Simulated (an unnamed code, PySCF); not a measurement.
Gas-phase reaction in SMILES: COB(OC)N(C)C + 7 [H][H] (H2) -> B (BH3) + 4 C (CH4) + N (NH3) + 2 O (H2O)
Structures are relaxed separately at B3LYP-D3(BJ)/def2-TZVP in the unnamed code, one conformer each, not searched for the lowest. Frequencies are from the unnamed code or PySCF.

Property: energy of full hydrogenation (enthalpy at 298 K, with B3LYP-D3(BJ) rigid-rotor harmonic-oscillator terms), in eV. Correlated levels leave the core frozen unless marked. Spin-orbit coupling is left out. Non-relativistic. CBS marks a two-point X^-3 extrapolation of the correlation energy; Hartree-Fock from the larger set. [CCSD(T)-MP2]/basis is that difference in the basis named.

| level | program | energy of full hydrogenation (eV) |
|---|---|---|
| HF/6-31G | unnamed code | -1.37 |
| HF/6-31G* | unnamed code | -0.84 |
| HF/aug-cc-pVTZ | unnamed code | -1.52 |
| PBE0/def2-SVP | unnamed code | 0.05 |
| HSE06-D4/def2-TZVPD | unnamed code + dftd4 | -0.54 |
| CCSD(T)/cc-pVTZ | unnamed code | -0.41 |
| RI-MP2/CBS(cc-pVTZ,cc-pVQZ)+[CCSD(T)-MP2]/cc-pVTZ | unnamed code | -0.58 |
